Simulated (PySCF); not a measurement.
Gas-phase reaction: 2 SbH3 + 2 CH3C(CH3)2CH3 = Sb2 + 5 C2H6

Computed with PySCF and rigid-rotor harmonic-oscillator thermochemistry at 1 bar. † marks an energy on the PBE0/def2-TZVP geometry and frequencies; other levels use their own. MP2 freezes the core. All species are closed-shell singlets. B3LYP is the form with VWN-RPA correlation. Sb: scalar-relativistic def2 core potential, no spin-orbit coupling. MP2 isn't extrapolated to the basis-set limit.

| level | ΔH°(298 K), kJ |
|---|---|
| B3LYP/def2-TZVP† | -165 |
| BLYP/def2-TZVP† | … |
| M06-2X/def2-TZVP† | -83 |
| MP2/def2-TZVPP† | -131 |
| PBE/def2-TZVP† | … |
| PBE0/def2-TZVP | … |
| LDA/def2-TZVP† | -4 |
| ωB97M-V/def2-TZVP† | -55 |
| ωB97X-V/def2-TZVP† | … |

Some entries are withheld; supply them.


- BLYP/def2-TZVP†, ΔH°(298 K), kJ: -197
- PBE/def2-TZVP†, ΔH°(298 K), kJ: -131
- PBE0/def2-TZVP, ΔH°(298 K), kJ: -111
- ωB97X-V/def2-TZVP†, ΔH°(298 K), kJ: -42
